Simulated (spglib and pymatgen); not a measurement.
# CaMg in Pmma

```cif
data_Ca2Mg2
_chemical_formula_sum 'Ca2 Mg2'
_space_group_name_H-M_alt 'Pmma'
_space_group_IT_number 51
_space_group_name_Hall '-P 2a 2a'
_cell_length_a 5.72957
_cell_length_b 3.57799
_cell_length_c 5.99439
_cell_angle_alpha 90.000
_cell_angle_beta 90.000
_cell_angle_gamma 90.000
loop_
_atom_site_label
_atom_site_type_symbol
_atom_site_symmetry_multiplicity
_atom_site_Wyckoff_symbol
_atom_site_fract_x
_atom_site_fract_y
_atom_site_fract_z
_atom_site_occupancy
Ca1 Ca 2 f 0.25000 0.50000 0.30923 1
Mg1 Mg 2 e 0.75000 0.00000 0.17510 1
```

Question: Describe the stacking of atomic layers parallel to (001) and the surface mesh of an ideal cut.

Answer: Surface mesh 3.578 Å × 5.730 Å, angle 90.0°, area 20.50 Å². The stacking repeats (up to a lateral shift) every 5.994 Å. Layers (atoms within 0.1 Å grouped), per mesh:

| layer | height (Å) | atoms | gap to next (Å) |
|---|---|---|---|
| 1 | 0.00 | Ca | 0.80 |
| 2 | 0.80 | Mg | 2.10 |
| 3 | 2.90 | Mg | 0.80 |
| 4 | 3.71 | Ca | 2.29 |

The structure is the DFT-relaxed one (GGA, GGA+U or r2SCAN) of Materials Project entry mp-1094852. (spglib and pymatgen; tolerance 0.01 Å.)
